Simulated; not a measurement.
C2HN2 (SMILES N#CC#[NH+]), charge +1, singlet, geometry from GFN2-xTB, with bond 4-3 at 1.4 times its length; SC-NEVPT2/cc-pVDZ, CASSCF(4,5) run with an electronic-structure code.

Here is a job for the program.
Input for the program:
```yaml
crystal:
  periodic: [false, false, false]
  atoms:
    - {symbol: N, position_ang: [-0.00000000, -0.00000000, -1.72377580]}
    - {symbol: C, position_ang: [-0.00000000, -0.00000000, -0.57867697]}
    - {symbol: C, position_ang: [0.00000000, 0.00000000, 0.78803338]}
    - {symbol: N, position_ang: [0.00000000, 0.00000000, 2.39396547]}
    - {symbol: H, position_ang: [-0.00000000, -0.00000000, -2.73560202]}
basis:
  gaussian:
    orbitals: cc-pVDZ
total_charge: 1
magnetization: {spin_polarized: false}
correlation: {method: sc_nevpt2, electrons: all, active_space: {window: {electrons: 4, orbitals: 5}}}
```

Question: What does the program print? Leave out banner, timings and long lists.

Answer: 
```
Functional definition: HF
586 factors; integrals over basis functions are off by at most 1.2e-3 eV
mean field evaluation 1: about -5021.2018 eV, gradient 2.8e1 eV
mean field evaluation 2: about -5021.2037 eV, gradient 2.8e1 eV
mean field evaluation 4: about -5023.2243 eV, gradient 5.2e0 eV
mean field evaluation 8: about -5023.3214 eV, gradient 3.3e-1 eV
mean field evaluation 16: about -5023.3223 eV, gradient 1.3e-4 eV
mean field evaluation 32: about -5023.8429 eV, gradient 2.9e-6 eV
mean field evaluation 64: about -5023.5689 eV, gradient 1.6e0 eV
mean field -5023.84290122 eV, -184.6228213368 hartree, gradient 2.9e-6 eV, S^2 0.000000; 4 other end points of the search recorded, 0 dependent functions left out; unrestricted orbitals would lower it
reference -5023.84290122 eV, -184.6228213368 hartree; 13, 13 occupied and 48, 48 virtual orbitals, 586 factors
state -5028.15632111 eV, -184.7813365941 hartree
state -5028.15632111 eV, -184.7813365941 hartree; corrected -5041.32568929 eV, -185.2653019481 hartree
Total energy: -5041.32568929 eV, -185.2653019481 hartree
```
